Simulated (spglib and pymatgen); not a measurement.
```cif
data_Os4Y12
_chemical_formula_sum 'Y12 Os4'
_space_group_name_H-M_alt 'Pnma'
_space_group_IT_number 62
_space_group_name_Hall '-P 2ac 2n'
_cell_length_a 7.40399
_cell_length_b 9.08859
_cell_length_c 6.38559
_cell_angle_alpha 90.000
_cell_angle_beta 90.000
_cell_angle_gamma 90.000
loop_
_space_group_symop_operation_xyz
  'x, y, z'
  '-x, -y, -z'
  '-x+1/2, -y, z+1/2'
  'x+1/2, y, -z+1/2'
  'x+1/2, -y+1/2, -z+1/2'
  '-x+1/2, y+1/2, z+1/2'
  '-x, y+1/2, -z'
  'x, -y+1/2, z'
loop_
_atom_site_label
_atom_site_type_symbol
_atom_site_symmetry_multiplicity
_atom_site_Wyckoff_symbol
_atom_site_fract_x
_atom_site_fract_y
_atom_site_fract_z
_atom_site_occupancy
Y1 Y 8 d 0.17249 0.06397 0.16940 1
Y2 Y 4 c 0.04312 0.25000 0.62913 1
Os1 Os 4 c 0.38339 0.25000 0.46537 1
```

Problem. How many optical modes are there at Γ, of which symmetry, and which show in IR and Raman spectra?

Solution. Point group mmm, 16 atoms in the primitive cell, 48 modes. Γ = 7Ag + 5B1g + 7B2g + 5B3g + 5Au + 7B1u + 5B2u + 7B3u. Acoustic: B1u + B2u + B3u. IR active: 6B1u + 4B2u + 6B3u. Raman active: 7Ag + 5B1g + 7B2g + 5B3g. Silent: 5Au. (Labels as in phonopy's character tables, standard setting.)

Coordinates from mp-1188757 of the Materials Project (computed, not measured). Analysis: spglib and pymatgen, 0.01 Å.
